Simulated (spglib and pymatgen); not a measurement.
Simulated powder pattern, Cu Kα1, λ = 1.54056 Å (kinematic, ideal powder, no thermal factors, no anomalous dispersion; the 14 strongest lines at most, above 1 %, up to 2θ = 90°):

| 2θ (°) | I/Imax (%) |
|---|---|
| 16.19 | 81 |
| 18.90 | 50 |
| 24.98 | 65 |
| 26.45 | 29 |
| 31.51 | 44 |
| 32.71 | 100 |
| 33.04 | 25 |
| 38.05 | 45 |
| 38.34 | 23 |
| 41.32 | 26 |
| 41.86 | 38 |
| 47.18 | 21 |
| 51.49 | 19 |
| 53.89 | 28 |

Problem. To which candidate does the pattern belong?
A) Na2Al2B2O7, P-31c (No. 163), a = b = 4.8726 Å, c = 15.5945 Å, α = β = 90.00°, γ = 120.00°
B) ErAl3(BO3)4, R32, hexagonal axes (No. 155), a = b = 9.3461 Å, c = 7.2875 Å, α = β = 90.00°, γ = 120.00°
C) TmAl3(BO3)4, R32, hexagonal axes (No. 155), a = b = 9.3399 Å, c = 7.2753 Å, α = β = 90.00°, γ = 120.00°
D) EuAl3(BO3)4, R32, hexagonal axes (No. 155), a = b = 9.3835 Å, c = 7.3994 Å, α = β = 90.00°, γ = 120.00°

Solution. D, EuAl3(BO3)4, R32, hexagonal axes (No. 155), a = b = 9.3835 Å, c = 7.3994 Å, α = β = 90.00°, γ = 120.00°

Other candidates: TmAl3(BO3)4, DFT-relaxed, Materials Project mp-13516; ErAl3(BO3)4, DFT-relaxed, Materials Project mp-1106277; Na2Al2B2O7, DFT-relaxed, Materials Project mp-554041.

The structure is the DFT-relaxed one (GGA, GGA+U or r2SCAN) of Materials Project entry mp-1019731. Analysis: spglib and pymatgen, 0.01 Å.
